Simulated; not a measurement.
Worked example: self-consistent single point of a (101) slab of GaN (cut from a parent of space group no. 216; 16 atoms in the cell) in the unnamed code.

Level of theory: PBE, PAW files (plane waves; the unnamed code).

```yaml
crystal:
  lattice:
    - [4.50700, 0.00000, 0.00000]
    - [0.00000, 6.37386, 0.00000]
    - [0.00000, 0.00000, 18.78040]
  atoms:
    - { symbol: Ga, position: [0.99801, 0.79155, 0.45768] }
    - { symbol: Ga, position: [0.50824, 0.55977, 0.37400] }
    - { symbol: Ga, position: [0.99417, 0.30163, 0.45332] }
    - { symbol: Ga, position: [0.49906, 0.06299, 0.37430] }
    - { symbol: Ga, position: [0.02046, 0.29817, 0.62803] }
    - { symbol: Ga, position: [0.50082, 0.06499, 0.54390] }
    - { symbol: Ga, position: [0.98301, 0.79729, 0.62757] }
    - { symbol: Ga, position: [0.48952, 0.55755, 0.54168] }
    - { symbol: N, position: [0.26340, 0.30720, 0.37360] }
    - { symbol: N, position: [0.74085, 0.55243, 0.45642] }
    - { symbol: N, position: [0.26051, 0.80222, 0.37180] }
    - { symbol: N, position: [0.75952, 0.06042, 0.45536] }
    - { symbol: N, position: [0.23656, 0.79983, 0.54463] }
    - { symbol: N, position: [0.73647, 0.05014, 0.62921] }
    - { symbol: N, position: [0.24765, 0.30017, 0.54004] }
    - { symbol: N, position: [0.76175, 0.55077, 0.62844] }
```

Reference input (self-consistent single point, DFT, PBE, plane waves, PAW files): kpoints.mp_grid.grid = 4 3 1; hamiltonian.xc = pbe; hamiltonian.pseudopotentials = {kind: paw} (the program's default PAW files); scf.occupations.method = methfessel_paxton; scf.occupations.width = 0.1 eV. This run's input differs from it in these lines:

```diff
@@ -29,2 +29,3 @@
   occupations: { method: methfessel_paxton, width: 0.1 eV }
+  convergence: { dr2_threshold: 1.0e-01 eV }
 output:
```

Output (repeated stretches shortened):

```
SCF iter   1: F=—  HF=-33354.469569 eV  |F-HF|=—  |Δ(HF+E_count)|=         —  Δρ=1.00e-1  dr2=7.22e1  ethr=3.10e-3  ⟨swp⟩=6.1  Hψ=2531  notcnv=0  defer=24
all-band conjugate gradients solve this SCF's bands
preconditioner: auto → Resta (q_TF=auto, 2.189 Å⁻¹)
SCF iter   2: F=—  HF=-33336.409730 eV  |F-HF|=—  |Δ(HF+E_count)|=    1.81e1  S|Δr|=    0.00e0  Δρ=4.33e-2  dr2=5.74e0  ethr=3.10e-3  ⟨swp⟩=4.0  Hψ=1456  notcnv=0  defer=84
   [... lines left out ...]
SCF iter   5: F=—  HF=-33335.151826 eV  |F-HF|=—  |Δ(HF+E_count)|=   1.60e-1  S|Δr|=    0.00e0  Δρ=1.64e-3  dr2=2.45e-2  ethr=6.29e-4  ⟨swp⟩=2.0  Hψ=860  notcnv=0  defer=80
SCF iter   6: F=-33335.148140 eV  HF=-33335.148292 eV  |F-HF|=1.52e-4  |Δ(HF+E_count)|=   3.53e-3  S|Δr|=    0.00e0  Δρ=8.17e-4  dr2=3.42e-3  ethr=1.70e-5  ⟨swp⟩=16.0  Hψ=4952  notcnv=0
solved again in the potential of the output density, not every published eigenvalue holds within its bar: 437 eigenvalues moved, the lowest at band 1 …
SCF 1 converged in 6 iterations: F = -33335.148140 eV  dr2 = 3.42e-3
the forces of this run sum to 7.219e-2 eV/Å along one axis, over √16 times 1.000e-2 eV/Å (the walk's relax.f_tol, or that key's default on a run that moves no …
Stability not checked (fill_not_monotonic)
Free energy (F): -33335.148140 eV
Internal energy: -33335.148142 eV  (E = F + TS)
E sigma→0 (E₀):  -33335.148141 eV
Entropy (-TS):   0.000002 eV (0.000 meV/atom)
Fermi energy:    0.189946 eV
--- Forces (eV/Å), atoms counted from 1 ---
   [... lines left out ...]
  atom  16  N      0.44719872    -1.00307039     0.37804438
--- Stress (GPa, compression-positive) ---
       -1.429278      -0.094259       0.372227
       -0.094268       0.269394       0.107692
        0.372251       0.107686       0.097042
  P = ⅓ Tr σ = -0.3543 GPa (-3.543 kbar)
  The stress holds the Pulay correction. Without it, at fixed plane waves, as pw.x and ABINIT print it: P = -0.4531 GPa
```

The run converged in 6 iterations. Against the reference run the free energy is nearly the same (within 1 meV/atom), the largest force goes from 3.208 to 3.197 eV/Å and the gap on the mesh goes from 0.686 to 0.673 eV.

The starting cell comes from a database of computed structures (which also holds hypothetical and non-ambient phases and stackings), without a prior relaxation at this level. The slab is cut from that crystal, and its faces are unrelaxed. Its atoms were displaced at random. Spin polarisation is off, though cut faces can carry moments; a gap of a slab can lie between surface states. Forces in this geometry exceed 1 eV/Å.

Cost on one core of a shared machine: roughly 30 s.

Keys are those of the unnamed code.
